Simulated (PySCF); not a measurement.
Gas-phase reaction: 4 H₂SiO + 2 HCl ⇌ 2 SiCl + 2 H₃SiOH + H₂O₂

Computed with PySCF and rigid-rotor harmonic-oscillator thermochemistry at 1 bar. † marks an energy on the PBE0/def2-TZVP geometry and frequencies; other levels use their own. CCSD(T) freezes the core. 6-31G* has spherical d functions here. Open shells (unrestricted): SiCl (multiplicity 2); the rest are closed-shell singlets. Spin-orbit splitting is ignored; it lowers the true energy and changes the entropy of SiCl. H₂SiO, H₃SiOH: computed as isolated molecules; such fragments, hydroxides, amides, oligomers or adducts are transient or little studied in the gas. CCSD(T) isn't extrapolated to the basis-set limit. Warning, large T1 diagnostic: H₂SiO (CCSD(T)/def2-SVP†).

| level | ΔH°(298 K), kJ |
|---|---|
| CCSD(T)/def2-SVP† | 128 |
| HF/6-31G* | -1 |
| HF/def2-TZVP† | … |
| PBE/def2-TZVP† | … |
| PBE0/def2-SVP† | 51 |
| PBE0/def2-TZVP | … |

### Question
Some entries are withheld; supply them.

### Answer

- HF/def2-TZVP†, ΔH°(298 K), kJ: 38
- PBE/def2-TZVP†, ΔH°(298 K), kJ: 171
- PBE0/def2-TZVP, ΔH°(298 K), kJ: 120
